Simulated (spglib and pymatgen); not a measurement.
Space group P-3m1 (No. 164); a = b = 6.167 Å, c = 5.273 Å, α = β = 90.00°, γ = 120.00°

```csv
atom,site,symmetry,x,y,z
Sr,1b,-3m.,0.0000,0.0000,0.5000
B,2d,3m.,0.3333,0.6667,0.4234
B,2d,3m.,0.3333,0.6667,0.0745
Pt,6i,.m.,0.5182,0.0364,0.2492
```

Expand the sites to the full conventional cell.

11 atoms, in fractional coordinates:

| atom | x | y | z |
|---|---|---|---|
| Sr | 0.0000 | 0.0000 | 0.5000 |
| B | 0.3333 | 0.6667 | 0.4234 |
| B | 0.6667 | 0.3333 | 0.5766 |
| B | 0.3333 | 0.6667 | 0.0745 |
| B | 0.6667 | 0.3333 | 0.9255 |
| Pt | 0.0364 | 0.5182 | 0.7508 |
| Pt | 0.4818 | 0.5182 | 0.7508 |
| Pt | 0.4818 | 0.9636 | 0.7508 |
| Pt | 0.5182 | 0.0364 | 0.2492 |
| Pt | 0.5182 | 0.4818 | 0.2492 |
| Pt | 0.9636 | 0.4818 | 0.2492 |

The structure is the DFT-relaxed one (GGA, GGA+U or r2SCAN) of Materials Project entry mp-1218890. Worked out with spglib and pymatgen to 0.01 Å.
